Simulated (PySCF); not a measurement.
Gas-phase reaction: Ga₂F₆ + Cl₂ ⇌ 2 GaCl + 6 F

Computed with PySCF and rigid-rotor harmonic-oscillator thermochemistry at 1 bar. † marks an energy on the PBE0/def2-TZVP geometry and frequencies. MP2 freezes the core. Open shells (unrestricted): F (multiplicity 2, electronic degeneracy 6); the rest are closed-shell singlets. Spin-orbit splitting is ignored; it lowers the true energy and changes the entropy of F. Ga: all electrons, no relativistic terms. Ga₂F₆: computed as isolated molecules; such fragments, hydroxides, amides, oligomers or adducts are transient or little studied in the gas. MP2 isn't extrapolated to the basis-set limit; its ΔH°(298 K) is 2359.4 kJ in def2-SVP and 2446.1 kJ in def2-TZVPP. The harmonic model lacks anharmonicity and excited electronic states, which grow with temperature; levels with a mode under 35 cm⁻¹ are left out. Soft modes under 120 cm⁻¹ make the harmonic entropy rough for Ga₂F₆.

```json
[
 {"level": "BLYP/def2-TZVP†", "ΔE electronic, kJ": "2225", "ΔH°(298 K), kJ": "2205", "ΔS°(298 K), J/K": "792", "ΔG°(800 K), kJ": "1570"},
 {"level": "HF/def2-TZVP†", "ΔE electronic, kJ": "1503", "ΔH°(298 K), kJ": "1483", "ΔS°(298 K), J/K": "792", "ΔG°(800 K), kJ": "848"},
 {"level": "MP2/def2-TZVPP†", "ΔE electronic, kJ": "2466", "ΔH°(298 K), kJ": "2446", "ΔS°(298 K), J/K": "792", "ΔG°(800 K), kJ": "1812"},
 {"level": "PBE/def2-TZVP†", "ΔE electronic, kJ": "2334", "ΔH°(298 K), kJ": "2314", "ΔS°(298 K), J/K": "792", "ΔG°(800 K), kJ": "1680"},
 {"level": "r2SCAN/def2-TZVP†", "ΔE electronic, kJ": "2313", "ΔH°(298 K), kJ": "2293", "ΔS°(298 K), J/K": "792", "ΔG°(800 K), kJ": "1659"}
]
```
ΔH° is lowest at HF/def2-TZVP† and highest at MP2/def2-TZVPP†. No reference value is set beside these.
